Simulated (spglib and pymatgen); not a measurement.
A powder of Ca₅Pb₃ is hexagonal.

Simulated powder pattern, Cu Kα, λ = 1.54184 Å (kinematic, ideal powder, no thermal factors, no anomalous dispersion; the 18 strongest lines at most, above 1 %, up to 2θ = 90°):

```csv
2θ (°),I/Imax (%)
10.84,24
18.83,34
22.82,100
25.72,39
31.75,59
32.07,55
32.92,52
33.95,18
40.43,16
41.99,42
42.24,27
43.65,20
49.29,17
56.96,17
61.60,23
62.94,17
63.69,15
73.89,14
```

Assign Miller indices and find the cell.

Centring P, a = b = 9.4251 Å, c = 6.9277 Å, α = β = 90.00°, γ = 120.00°. Lines: 10.84° (1 0 -1 0), 18.83° (1 1 -2 0), 22.82° (1 1 -2 1), 25.72° (0002), 31.75° (2 1 -3 1), 32.07° (1 1 -2 2), 32.92° (3 0 -3 0), 33.95° (2 0 -2 2), 40.43° (2 2 -4 1), 41.99° (3 1 -4 1), 42.24° (3 0 -3 2), 43.65° (1 1 -2 3), 49.29° (2 1 -3 3), 56.96° (3 1 -4 3), 61.60° (4 2 -6 1), 62.94° (5 0 -5 2), 63.69° (3 0 -3 4), 73.89° (4 2 -6 3). The structure behind the pattern has space group P6₃/mcm (No. 193); the lines alone need not fix it.

Coordinates from mp-1182146 of the Materials Project (computed, not measured). By spglib and pymatgen, symprec 0.01 Å.
